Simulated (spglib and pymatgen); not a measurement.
# CsFeCuF6 in Imma

Space group Imma (No. 74); a = 7.3123 Å, b = 7.5342 Å, c = 10.6271 Å, α = β = γ = 90.00°

```
atom  site  symmetry       x       y       z
----  ----  --------  ------  ------  ------
Cs      4e       mm2  0.0000  0.2500  0.6225
Fe      4a     2/m..  0.0000  0.0000  0.0000
Cu      4c     .2/m.  0.2500  0.2500  0.2500
F       4e       mm2  0.0000  0.7500  0.0652
F       4e       mm2  0.0000  0.2500  0.3178
F      16j         1  0.1919  0.0504  0.1211
```

Problem. Decompose the zone-centre vibrations into irreducible representations and say which are IR or Raman active.

Solution. Point group mmm, 18 atoms in the primitive cell, 54 modes. Γ = 6Ag + 3B1g + 6B2g + 6B3g + 5Au + 10B1u + 9B2u + 9B3u. Acoustic: B1u + B2u + B3u. IR active: 9B1u + 8B2u + 8B3u. Raman active: 6Ag + 3B1g + 6B2g + 6B3g. Silent: 5Au. (Labels as in phonopy's character tables, standard setting.)

The structure is the DFT-relaxed one (GGA, GGA+U or r2SCAN) of Materials Project entry mp-1228920. Worked out with spglib and pymatgen to 0.01 Å.
